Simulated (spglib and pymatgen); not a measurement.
Space group P4/nmm, origin choice 1 (No. 129); a = 4.157 Å, b = 4.157 Å, c = 8.593 Å, α = 90.00°, β = 90.00°, γ = 90.00°

| atom | site | symmetry | x | y | z |
|---|---|---|---|---|---|
| Nd | 2c | 4mm | 0.5000 | 0.0000 | 0.2738 |
| Se | 2a | -4m2 | 0.0000 | 0.0000 | 0.0000 |
| Se | 2c | 4mm | 0.0000 | 0.5000 | 0.3679 |

In the conventional cell, repeated periodically, the Nd atom at (0.5000, 0.0000, 0.2738) of the first cell is removed; no atom relaxes.

Q: Which space group has the crystal after this change?

A: Tetragonal, point group 4mm (order 8, from 16), Pearson symbol tP5. Sites in one of the equivalent settings:

Space group P4mm (No. 99); a = 4.1567 Å, b = 4.1567 Å, c = 8.5926 Å, α = 90.00°, β = 90.00°, γ = 90.00°

```json
[
 {"atom": "Nd", "site": "1a", "symmetry": "4mm", "x": "0.0000", "y": "0.0000", "z": "0.7262"},
 {"atom": "Se", "site": "2c", "symmetry": "2mm.", "x": "0.0000", "y": "0.5000", "z": "0.0000"},
 {"atom": "Se", "site": "1a", "symmetry": "4mm", "x": "0.0000", "y": "0.0000", "z": "0.3679"},
 {"atom": "Se", "site": "1b", "symmetry": "4mm", "x": "0.5000", "y": "0.5000", "z": "0.6321"}
]
```

Coordinates from mp-1018817 of the Materials Project (computed, not measured). Worked out with spglib and pymatgen to 0.01 Å.
